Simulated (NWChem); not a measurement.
Molecule: C2H8OSi; SMILES OCC[SiH3]

```xyz
12

O      0.0501    -2.4142    -0.0776
C     -0.4794    -1.1204     0.0333
C      0.5819    -0.0289    -0.0154
Si    -0.0777     1.7412    -0.0133
H      0.6453    -2.5553     0.6661
H     -1.1744    -1.0053    -0.8146
H     -1.0903    -1.0074     0.9529
H      1.2017    -0.1674    -0.9181
H      1.2662    -0.1269     0.8479
H     -0.8780     2.0070     1.2230
H      1.0599     2.7092    -0.0587
H     -0.9575     1.9782    -1.1996
```
Atoms are numbered in this order, from 1.

Computed with NWChem. Coordinates come from a PBE0/def2-SVP optimisation. Total energies of different functionals are on different scales.

```
level                energy (Ha)  highest occupied level (eV)  orbital gap (eV)  dipole (D)
-------------------  -----------  ---------------------------  ----------------  ----------
PBE/def2-TZVP          -445.4482                        -6.29              6.03        1.35
B3LYP/def2-TZVP        -445.8297                        -7.67              7.93        1.41
PBE0/def2-TZVP         -445.4952                          [?]               [?]        1.41
CAM-B3LYP/def2-TZVP    -445.7336                        -9.38             10.75        1.45
TPSSh/def2-TZVP        -445.8298                        -7.02              7.31        1.38
```

Q: Complete the blanks.

A: 
- PBE0/def2-TZVP, highest occupied level (eV): -7.91
- PBE0/def2-TZVP, orbital gap (eV): 8.45
